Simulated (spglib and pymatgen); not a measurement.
Space group P6₃/mmc (No. 194); a = b = 7.9474 Å, c = 7.8541 Å, α = β = 90.00°, γ = 120.00°

```csv
atom,site,symmetry,x,y,z
Al,6h,mm2,0.1103,0.2206,0.2500
Co,2a,-3m.,0.0000,0.0000,0.0000
W,12k,.m.,0.4064,0.2032,0.0712
W,6h,mm2,0.1027,0.5514,0.2500
C,6g,.2/m.,0.5000,0.5000,0.5000
```

Primitive lattice vectors (Å):
```
 7.9474   0.0000   0.0000
-3.9737   6.8826   0.0000
 0.0000   0.0000   7.8541
```

### Question
Give the reciprocal lattice vectors (with 2π) and the volume of the Brillouin zone.

### Answer
rows in 1/Å:
```
0.7906  0.4565  0.0000
0.0000  0.9129  0.0000
0.0000  0.0000  0.8000
```

Zone volume 0.5774 Å⁻³.

### Question
How many irreducible k-points remain of a Γ-centred 6×6×4 mesh, with time reversal?

### Answer
21 of 144.

Coordinates from mp-1201626 of the Materials Project (computed, not measured). By spglib and pymatgen, symprec 0.01 Å.
